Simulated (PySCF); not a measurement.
Gas-phase reaction: Si(NH₂)₄ + 4 H₂SiNH ⇌ 5 SiH₄ + 4 N₂

Energies from PySCF, thermal terms from the rigid-rotor harmonic-oscillator model, ideal gas at 1 bar. † marks an energy on the PBE0/def2-TZVP geometry and frequencies. MP2 and CCSD(T) freeze the core. All species are closed-shell singlets. Si(NH₂)₄, H₂SiNH: computed as isolated molecules; such fragments, hydroxides, amides, oligomers or adducts are transient or little studied in the gas. MP2 isn't extrapolated to the basis-set limit. CCSD(T) isn't extrapolated to the basis-set limit. Warning, large T1 diagnostic: H₂SiNH (CCSD(T)/def2-SVP†).

```
level               ΔH°(298 K), kJ
------------------  --------------
BLYP/def2-TZVP†                [?]
CCSD(T)/def2-SVP†             -458
MP2/def2-SVP†                  [?]
PBE/def2-TZVP†                 -90
PBE0/def2-SVP†                -198
r2SCAN/def2-TZVP†              [?]
LDA/def2-TZVP†                 202
ωB97M-V/def2-TZVP†            -153
ωB97X-V/def2-TZVP†             [?]
```

### Question
Complete the blanks.

### Answer

- BLYP/def2-TZVP†, ΔH°(298 K), kJ: -211
- MP2/def2-SVP†, ΔH°(298 K), kJ: -407
- r2SCAN/def2-TZVP†, ΔH°(298 K), kJ: -72
- ωB97X-V/def2-TZVP†, ΔH°(298 K), kJ: -208
